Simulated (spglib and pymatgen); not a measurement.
## CeOF: a form to analyse

Here is the system:

```yaml
crystal:
  lattice:
    - [1.98867, 1.14816, 6.72203]
    - [-1.98867, 1.14816, 6.72203]
    - [0.00000, -2.29632, 6.72203]
  atoms:
    - { symbol: Ce, position: [0.24157, 0.24157, 0.24157] }
    - { symbol: Ce, position: [0.75843, 0.75843, 0.75843] }
    - { symbol: O, position: [0.12266, 0.12266, 0.12266] }
    - { symbol: O, position: [0.87734, 0.87734, 0.87734] }
    - { symbol: F, position: [0.37034, 0.37034, 0.37034] }
    - { symbol: F, position: [0.62966, 0.62966, 0.62966] }
```

Q: What is the symmetry of this crystal? Give space group, standard cell and sites.

A: Trigonal, point group -3m, Pearson symbol hR6; the primitive cell holds 6 atoms. Sites, in one of the equivalent choices of origin:

Space group R-3m, hexagonal axes (No. 166); a = b = 3.9773 Å, c = 20.1661 Å, α = β = 90.00°, γ = 120.00°

```tsv
atom	site	symmetry	x	y	z
Ce	6c	3m	0.0000	0.0000	0.2416
O	6c	3m	0.0000	0.0000	0.1227
F	6c	3m	0.0000	0.0000	0.3703
```

Structure: Materials Project mp-755007, relaxed with DFT. Analysis: spglib and pymatgen, 0.01 Å.
